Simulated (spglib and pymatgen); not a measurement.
Simulated powder pattern, Cu Kα1, λ = 1.54056 Å (kinematic, ideal powder, no thermal factors, no anomalous dispersion; the 14 strongest lines at most, above 1 %, up to 2θ = 90°):

```tsv
2θ (°)	I/Imax (%)
23.87	100
26.69	40
27.59	69
34.60	82
34.87	73
34.89	99
35.34	99
35.36	42
35.39	34
38.21	59
41.94	35
42.90	54
44.10	67
68.66	33
```

**Question.** To which candidate does the pattern belong?
(A) Tm(SiPt)2, I4/mmm (No. 139), a = b = 4.1291 Å, c = 9.8352 Å, α = β = γ = 90.00°
(B) TmCoSi, Pnma (No. 62), a = 6.7466 Å, b = 4.1113 Å, c = 6.8508 Å, α = β = γ = 90.00°
(C) Tm2GaCo2, Immm (No. 71), a = 4.0691 Å, b = 5.2836 Å, c = 8.1163 Å, α = β = γ = 90.00°
(D) Tm2CoSi2, C2/m (No. 12), a = 10.1516 Å, b = 4.1040 Å, c = 9.8524 Å, α = γ = 90.00°, β = 119.09°

**Answer.** D, Tm2CoSi2, C2/m (No. 12), a = 10.1516 Å, b = 4.1040 Å, c = 9.8524 Å, α = γ = 90.00°, β = 119.09°

Other candidates: Tm2GaCo2, DFT-relaxed, Materials Project mp-1206838; TmCoSi, DFT-relaxed, Materials Project mp-1102633; Tm(SiPt)2, DFT-relaxed, Materials Project mp-7108.

Structure: Materials Project mp-1205659, relaxed with DFT. Worked out with spglib and pymatgen to 0.01 Å.
